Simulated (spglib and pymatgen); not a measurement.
Ba2Cd2As3 in C2/m

Space group C2/m (No. 12); a = 17.3842 Å, b = 4.5982 Å, c = 12.8669 Å, α = 90.00°, β = 126.65°, γ = 90.00°

| atom | site | symmetry | x | y | z |
|---|---|---|---|---|---|
| Ba | 4i | m | 0.2686 | 0.0000 | 0.6679 |
| Ba | 4i | m | 0.3927 | 0.0000 | 0.0482 |
| Cd | 4i | m | 0.0410 | 0.0000 | 0.3146 |
| Cd | 4i | m | 0.4107 | 0.0000 | 0.3484 |
| As | 4i | m | 0.0717 | 0.0000 | 0.1166 |
| As | 4i | m | 0.1513 | 0.0000 | 0.7984 |
| As | 4i | m | 0.3854 | 0.0000 | 0.5396 |

Q: Do the factor-group analysis of the Γ-point phonons.

A: Point group 2/m, 14 atoms in the primitive cell, 42 modes. Γ = 14Ag + 7Bg + 7Au + 14Bu. Acoustic: Au + 2Bu. IR active: 6Au + 12Bu. Raman active: 14Ag + 7Bg. Silent: none. (Labels as in phonopy's character tables, standard setting.)

Q: State what symmetry allows for the dielectric, piezoelectric and elastic tensors.

A: Point group: 2/m
Centre of inversion: yes
Chiral (Sohncke) group: no
Spontaneous polarisation: forbidden
Dielectric tensor: 4 independent; non-zero ε11, ε22, ε33, ε13
Piezoelectric tensor: all zero
Elastic tensor: 13 independent; non-zero C11, C12, C13, C15, C22, C23, C25, C33, C35, C44, C46, C55, C66

(Cartesian frame: b along y, a along x; Voigt indices.)

Coordinates from mp-1104453 of the Materials Project (computed, not measured). By spglib and pymatgen, symprec 0.01 Å.
